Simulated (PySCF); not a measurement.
Gas-phase reaction: GeO₂ + 3 GeF₄ ⇌ 2 O + 4 GeF₃

Energies from PySCF, thermal terms from the rigid-rotor harmonic-oscillator model, ideal gas at 1 bar. † marks an energy on the PBE0/def2-TZVP geometry and frequencies; other levels use their own. MP2 and CCSD(T) freeze the core. 6-31G* has spherical d functions here. Open shells (unrestricted): O (multiplicity 3, electronic degeneracy 9), GeF₃ (multiplicity 2); the rest are closed-shell singlets. Spin-orbit splitting is ignored; it lowers the true energy and changes the entropy of O. B3LYP is the form with VWN-RPA correlation. Ge: all electrons, no relativistic terms. GeO₂, GeF₃: computed as isolated molecules; such fragments, hydroxides, amides, oligomers or adducts are transient or little studied in the gas. MP2 isn't extrapolated to the basis-set limit; its ΔH°(298 K) is 1219.3 kJ in def2-SVP and 1300.7 kJ in def2-TZVPP. CCSD(T) isn't extrapolated to the basis-set limit; its ΔH°(298 K) is 1126.7 kJ in def2-SVP and 1200.0 kJ in def2-TZVPP. The harmonic model lacks anharmonicity and excited electronic states, which grow with temperature; levels with a mode under 35 cm⁻¹ are left out. Warning, large T1 diagnostic: GeO₂ (CCSD(T)/def2-SVP†).

```json
[
 {"level": "B3LYP/6-31G*", "ΔE electronic, kJ": "1083", "ΔH°(298 K), kJ": "1067", "ΔS°(298 K), J/K": "369", "ΔG°(800 K), kJ": "770"},
 {"level": "BLYP/def2-TZVP†", "ΔE electronic, kJ": "1142", "ΔH°(298 K), kJ": "1125", "ΔS°(298 K), J/K": "369", "ΔG°(800 K), kJ": "829"},
 {"level": "CCSD(T)/def2-SVP†", "ΔE electronic, kJ": "1143", "ΔH°(298 K), kJ": "1127", "ΔS°(298 K), J/K": "369", "ΔG°(800 K), kJ": "830"},
 {"level": "HF/6-31G*", "ΔE electronic, kJ": "536", "ΔH°(298 K), kJ": "520", "ΔS°(298 K), J/K": "368", "ΔG°(800 K), kJ": "224"},
 {"level": "MP2/def2-TZVPP†", "ΔE electronic, kJ": "1317", "ΔH°(298 K), kJ": "1301", "ΔS°(298 K), J/K": "369", "ΔG°(800 K), kJ": "1004"},
 {"level": "PBE/def2-TZVP†", "ΔE electronic, kJ": "1196", "ΔH°(298 K), kJ": "1179", "ΔS°(298 K), J/K": "369", "ΔG°(800 K), kJ": "883"},
 {"level": "PBE0/def2-QZVP†", "ΔE electronic, kJ": "1133", "ΔH°(298 K), kJ": "1116", "ΔS°(298 K), J/K": "369", "ΔG°(800 K), kJ": "820"},
 {"level": "r2SCAN/def2-TZVP†", "ΔE electronic, kJ": "1158", "ΔH°(298 K), kJ": "1142", "ΔS°(298 K), J/K": "369", "ΔG°(800 K), kJ": "845"},
 {"level": "ωB97X-V/def2-TZVP†", "ΔE electronic, kJ": "1184", "ΔH°(298 K), kJ": "1168", "ΔS°(298 K), J/K": "369", "ΔG°(800 K), kJ": "871"}
]
```
ΔH° is lowest at HF/6-31G* and highest at MP2/def2-TZVPP†. No reference value is set beside these.
